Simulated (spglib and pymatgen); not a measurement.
**CoBi₃ in Pnma**

Space group Pnma (No. 62); a = 9.181 Å, b = 4.147 Å, c = 11.289 Å, α = β = γ = 90.00°

```tsv
atom	site	symmetry	x	y	z
Co	4c	.m.	0.0879	0.2500	0.4783
Bi	4c	.m.	0.0900	0.7500	0.3230
Bi	4c	.m.	0.3043	0.2500	0.1052
Bi	4c	.m.	0.3782	0.2500	0.4122
```

All Bi atoms are moved by 0.15 Å along [100], the rest is kept.

### Question
Which space group has the crystal after this change?

### Answer
Orthorhombic, point group mm2 (order 4, from 8), Pearson symbol oP16. Sites in one of the equivalent settings:

Space group Pmc2₁ (No. 26); a = 4.1465 Å, b = 11.2890 Å, c = 9.1809 Å, α = β = γ = 90.00°

```json
[
 {"atom": "Co", "site": "2b", "symmetry": "m..", "x": "0.5000", "y": "0.2283", "z": "0.9121"},
 {"atom": "Co", "site": "2a", "symmetry": "m..", "x": "0.0000", "y": "0.2717", "z": "0.0879"},
 {"atom": "Bi", "site": "2b", "symmetry": "m..", "x": "0.5000", "y": "0.4270", "z": "0.0736"},
 {"atom": "Bi", "site": "2a", "symmetry": "m..", "x": "0.0000", "y": "0.0730", "z": "0.8937"},
 {"atom": "Bi", "site": "2b", "symmetry": "m..", "x": "0.5000", "y": "0.1448", "z": "0.1794"},
 {"atom": "Bi", "site": "2a", "symmetry": "m..", "x": "0.0000", "y": "0.6448", "z": "0.2879"},
 {"atom": "Bi", "site": "2b", "symmetry": "m..", "x": "0.5000", "y": "0.1622", "z": "0.6055"},
 {"atom": "Bi", "site": "2a", "symmetry": "m..", "x": "0.0000", "y": "0.3378", "z": "0.3618"}
]
```

Structure: Materials Project mp-1105522, relaxed with DFT. (spglib and pymatgen; tolerance 0.01 Å.)
